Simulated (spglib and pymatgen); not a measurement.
```cif
data_Al4Mo16S32
_chemical_formula_sum 'Al4 Mo16 S32'
_space_group_name_H-M_alt 'F-43m'
_space_group_IT_number 216
_space_group_name_Hall 'F -4 2 3'
_cell_length_a 9.81253
_cell_length_b 9.81253
_cell_length_c 9.81253
_cell_angle_alpha 90.000
_cell_angle_beta 90.000
_cell_angle_gamma 90.000
loop_
_atom_site_label
_atom_site_type_symbol
_atom_site_symmetry_multiplicity
_atom_site_Wyckoff_symbol
_atom_site_fract_x
_atom_site_fract_y
_atom_site_fract_z
_atom_site_occupancy
Al1 Al 4 a 0.00000 0.00000 0.00000 1
Mo1 Mo 16 e 0.60238 0.60238 0.60238 1
S1 S 16 e 0.86547 0.86547 0.86547 1
S2 S 16 e 0.36654 0.36654 0.36654 1
```

Problem. Compute the powder pattern for Cu Kα radiation (λ = 1.54184 Å).

Solution. Simulated powder pattern, Cu Kα, λ = 1.54184 Å (kinematic, ideal powder, no thermal factors, no anomalous dispersion; the 30 strongest lines at most, above 1 %, up to 2θ = 90°):

```json
[
 {"2θ (°)": "15.64", "d (Å)": "5.665", "I/Imax (%)": "100", "hkl": "(111)"},
 {"2θ (°)": "18.08", "d (Å)": "4.906", "I/Imax (%)": "16", "hkl": "(200)"},
 {"2θ (°)": "25.68", "d (Å)": "3.469", "I/Imax (%)": "4.7", "hkl": "(220)"},
 {"2θ (°)": "30.21", "d (Å)": "2.959", "I/Imax (%)": "49", "hkl": "(311)"},
 {"2θ (°)": "31.59", "d (Å)": "2.833", "I/Imax (%)": "3.9", "hkl": "(222)"},
 {"2θ (°)": "36.63", "d (Å)": "2.453", "I/Imax (%)": "74", "hkl": "(400)"},
 {"2θ (°)": "40.05", "d (Å)": "2.251", "I/Imax (%)": "31", "hkl": "(331)"},
 {"2θ (°)": "45.27", "d (Å)": "2.003", "I/Imax (%)": "32", "hkl": "(422)"},
 {"2θ (°)": "48.19", "d (Å)": "1.888", "I/Imax (%)": "48", "hkl": "(511)+(333)"},
 {"2θ (°)": "52.77", "d (Å)": "1.735", "I/Imax (%)": "47", "hkl": "(440)"},
 {"2θ (°)": "55.39", "d (Å)": "1.659", "I/Imax (%)": "4.1", "hkl": "(531)"},
 {"2θ (°)": "56.25", "d (Å)": "1.635", "I/Imax (%)": "6.3", "hkl": "(442)+(600)"},
 {"2θ (°)": "62.02", "d (Å)": "1.496", "I/Imax (%)": "1.3", "hkl": "(533)"},
 {"2θ (°)": "65.96", "d (Å)": "1.416", "I/Imax (%)": "10", "hkl": "(444)"},
 {"2θ (°)": "68.26", "d (Å)": "1.374", "I/Imax (%)": "16", "hkl": "(551)+(711)"},
 {"2θ (°)": "69.02", "d (Å)": "1.361", "I/Imax (%)": "5.3", "hkl": "(640)"},
 {"2θ (°)": "72.02", "d (Å)": "1.311", "I/Imax (%)": "11", "hkl": "(642)"},
 {"2θ (°)": "74.24", "d (Å)": "1.277", "I/Imax (%)": "13", "hkl": "(731)+(553)"},
 {"2θ (°)": "77.88", "d (Å)": "1.227", "I/Imax (%)": "4.3", "hkl": "(800)"},
 {"2θ (°)": "80.04", "d (Å)": "1.199", "I/Imax (%)": "11", "hkl": "(733)"},
 {"2θ (°)": "80.76", "d (Å)": "1.190", "I/Imax (%)": "1.5", "hkl": "(644)+(820)"},
 {"2θ (°)": "83.62", "d (Å)": "1.156", "I/Imax (%)": "19", "hkl": "(822)+(660)"},
 {"2θ (°)": "85.75", "d (Å)": "1.133", "I/Imax (%)": "4.9", "hkl": "(555)+(751)"},
 {"2θ (°)": "89.29", "d (Å)": "1.097", "I/Imax (%)": "8.2", "hkl": "(840)"}
]
```

Structure: Materials Project mp-3861, relaxed with DFT. Analysis: spglib and pymatgen, 0.01 Å.
